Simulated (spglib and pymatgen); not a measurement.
Space group Cm (No. 8); a = 8.669 Å, b = 9.027 Å, c = 5.989 Å, α = γ = 90.00°, β = 92.05°

```json
[
 {"atom": "Cs", "site": "2a", "symmetry": "m", "x": "0.0847", "y": "0.0000", "z": "0.4162"},
 {"atom": "Ge", "site": "2a", "symmetry": "m", "x": "0.1290", "y": "0.5000", "z": "0.8835"},
 {"atom": "I", "site": "2a", "symmetry": "m", "x": "0.0702", "y": "0.5000", "z": "0.4080"},
 {"atom": "I", "site": "4b", "symmetry": "1", "x": "0.3460", "y": "0.2749", "z": "0.9021"}
]
```

Question: Treat the ions as point charges Cs +1, Ge +2, I -1: what are the Madelung potentials and the lattice sum per formula unit?

Answer: Ewald energy -29.26 eV per CsGeI3 (-2823 kJ/mol). Potentials: Cs (2a) -6.27 V, Ge (2a) -14.62 V, I (2a) 7.68 V, I (4b) 7.66 V (zero of potential: the cell average). This is the point-charge term alone, without repulsion, polarisation or covalency.

Structure: Materials Project mp-642690, relaxed with DFT. Analysis: spglib and pymatgen, 0.01 Å.
